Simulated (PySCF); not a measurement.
PySCF input (CCSD(T)/cc-pVDZ):

```python
from pyscf import gto, scf, mp, cc as ccmod

mol = gto.M(
    atom='''
    Si   -1.06488950   -0.03008857    0.17411928
    Si    1.06488950    0.03008857   -0.17411928
    H    -1.88454236    1.15411193   -0.15952218
    H    -1.79365722   -1.30036191   -0.02782494
    H     1.88454236   -1.15411193    0.15952218
    H     1.79365722    1.30036191    0.02782494
    ''',
    basis='cc-pvdz',
    charge=0,
    spin=0,
    verbose=4,
)

mf = scf.RHF(mol)
mf.conv_tol = 1e-10
mf.max_cycle = 100
mf.kernel()
mp2 = mp.MP2(mf, frozen=10).run()
cc = ccmod.CCSD(mf, frozen=10)
cc.max_cycle = 100
cc.kernel()
et = cc.ccsd_t()
print(f'E(CCSD(T)) = {cc.e_tot + et:.9f}')
```

End of the output:

```
Extra cycle  E= -580.112575513478  delta_E= -2.27e-12  |g|= 9.04e-08  |ddm|= 6.73e-07
converged SCF energy = -580.112575513478

******** <class 'pyscf.mp.mp2.RMP2'> ********
nocc = 6, nmo = 46
frozen orbitals 10
E(RMP2) = -580.313804105466  E_corr = -0.201228591987571
E(SCS-RMP2) = -580.325184260029  E_corr = -0.21260874655154
E_corr(same-spin) = -0.0333064198079361
E_corr(oppo-spin) = -0.167922172179634

******** <class 'pyscf.cc.ccsd.CCSD'> ********
CC2 = 0
CCSD nocc = 6, nmo = 46
frozen orbitals 10
max_cycle = 100
direct = 0
conv_tol = 1e-07
conv_tol_normt = 1e-05
diis_space = 6
diis_start_cycle = 0
diis_start_energy_diff = 1e+09
Init t2, MP2 energy = -580.313804105588  E_corr(MP2) -0.201228592110105
Init E_corr(CCSD) = -0.201228592110109
cycle = 1  E_corr(CCSD) = -0.231354955794624  dE = -0.0301263637  norm(t1,t2) = 0.0622503
cycle = 2  E_corr(CCSD) = -0.240087066709248  dE = -0.00873211091  norm(t1,t2) = 0.0273412
cycle = 3  E_corr(CCSD) = -0.245159663808862  dE = -0.0050725971  norm(t1,t2) = 0.0142456
cycle = 4  E_corr(CCSD) = -0.245215736053777  dE = -5.60722449e-05  norm(t1,t2) = 0.0034905
cycle = 5  E_corr(CCSD) = -0.244913290180909  dE = 0.000302445873  norm(t1,t2) = 0.00121969
cycle = 6  E_corr(CCSD) = -0.244934202735738  dE = -2.09125548e-05  norm(t1,t2) = 0.000323047
cycle = 7  E_corr(CCSD) = -0.244939053995055  dE = -4.85125932e-06  norm(t1,t2) = 0.000106919
cycle = 8  E_corr(CCSD) = -0.244938791698915  dE = 2.6229614e-07  norm(t1,t2) = 4.40459e-05
cycle = 9  E_corr(CCSD) = -0.244937964742187  dE = 8.26956728e-07  norm(t1,t2) = 1.78446e-05
cycle = 10  E_corr(CCSD) = -0.244937826477275  dE = 1.38264912e-07  norm(t1,t2) = 4.23572e-06
cycle = 11  E_corr(CCSD) = -0.244937790029318  dE = 3.64479569e-08  norm(t1,t2) = 1.6493e-06
CCSD converged
E(CCSD) = -580.3575133035073  E_corr = -0.2449377900293178
CCSD(T) correction = -0.00931297201602051
E(CCSD(T)) = -580.366826276
```
